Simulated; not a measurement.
Someone proposes this structure and relaxes it. [Ge(Me)3Cl]+, ligands placed rigidly round Ge2: seesaw.

```xyz
14

C     -0.5759    -0.1319     1.9926
Ge    -0.5759    -0.1319     0.0000
C     -0.5759    -0.1319    -1.9929
C      1.4182    -0.1319     0.0000
Cl    -1.6428     1.7160     0.0000
H     -1.2461     0.6330     2.3729
H     -0.8987    -1.0956     2.3752
H      0.4235     0.0678     2.3703
H      0.1350    -0.8612    -2.3709
H     -1.5612    -0.3809    -2.3755
H     -0.2957     0.8463    -2.3733
H      1.7976    -0.4920    -0.9518
H      1.7978    -0.7768     0.7874
H      1.8000     0.8710     0.1660
```
Charge +1, spin multiplicity 2.

**Question.** Describe the outcome of relaxing it with PBE/def2-TZVP, unrestricted.

**Answer.** After 20 energy evaluations the energy has fallen by 37.3 kcal/mol and the intended bonds are there, in a shape that is four-coordinate with largest angles of 125° and 112°. The end point (Cs): minimum.

Final distances Ge2–C1 1.948 Å, Ge2–C3 1.948 Å, Ge2–C4 2.212 Å, Ge2–Cl5 2.146 Å; angles at Ge2 97, 103, 104, 112, 112, 125°.

At the end point <S²> = 0.75. Bonds are judged by distance (1.2 times the sum of covalent radii, 1.32 for bridging hydrogen, 1.5 where pieces are held stiffly; atoms across a flat four-ring of two O, N, S or halogen bridges, and doubly bridged s-block atoms, are not joined).
